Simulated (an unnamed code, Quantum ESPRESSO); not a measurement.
## One structure in several programs: NaMg6Cd (P1, 8 atoms in the cell)

Relaxation of cell and atoms.

```
NaMg6Cd
1.0
    5.24289     0.00000     0.00000
    0.00000     3.22922     5.55255
    0.00000    -3.22922     5.55255
Na Mg Cd
1 6 1
Direct
  0.01125   0.82899   0.82427
  0.02475   0.35689   0.83411
  0.98372   0.84593   0.31957
  0.00263   0.30686   0.35973
  0.50537   0.18864   0.66041
  0.49123   0.64673   0.19691
  0.49636   0.16469   0.14862
  0.48470   0.66127   0.65637
```

Shared settings, as the unnamed code writes them: kpoints.mp_grid.grid = 3 3 3; scf.occupations.method = gaussian; scf.occupations.width = 0.2 eV. Potentials and cutoffs stand in the table.

```json
[
 {"code": "unnamed code", "model": "PBEsol, PAW files made with PBE", "final volume (Å³/atom)": "23.06", "cutoff": "default"},
 {"code": "Quantum ESPRESSO", "model": "PBEsol, GBRV 1.5 ultrasoft (PBESOL) pseudopotentials", "final volume (Å³/atom)": "23.01", "cutoff": "40 Ry"}
]
```

The spread over the programs that give each value: final volume within 0.05 Å³/atom.

The programs treat the finite-basis stress differently while the cell relaxes: the unnamed code adds an estimate of it.

The shared mesh is coarse (it stands for a supercell whose shortest vector is 16 Å), so the values are not converged in it.

The starting cell comes from a database of computed structures (which also holds hypothetical and non-ambient phases and stackings), without a prior relaxation at this level. Its atoms were displaced at random from the sites of space group no. 38.

Left out of this page: CP2K (stopped by limits of time or memory).

Keys are those of the unnamed code.
